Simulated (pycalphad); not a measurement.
# Phase fractions of Zr-4.58Sn (at.%)

Computed with pycalphad from the COST 507 light-alloy database (1999), at 1 atm. The database dates from 1999; later assessments differ in places, in temperatures and in the compounds included. Amounts are mole fractions of atoms. Diffusion is slow at the low end, where real alloys seldom reach equilibrium.

```tsv
T (K)	BCC_A2	LIQUID	SNZR4	HCP_A3
2000	0.991	0.009	-	-
1350	1.000	-	-	-
1250	0.441	-	-	0.559
1150	-	-	0.035	0.965
1050	-	-	0.124	0.876
950	-	-	0.181	0.819
850	-	-	…	…
750	-	-	…	…
650	-	-	0.228	0.772
550	-	-	0.229	0.771
```

### Question
Fill in the missing entries.

### Answer

- 850, SNZR4: 0.211
- 850, HCP_A3: 0.789
- 750, SNZR4: 0.223
- 750, HCP_A3: 0.777

Database names, with the compositions (at.%) that they take in these runs: SNZR4: Zr 80 Sn 20. BCC_A2 is bcc; HCP_A3 is hcp.
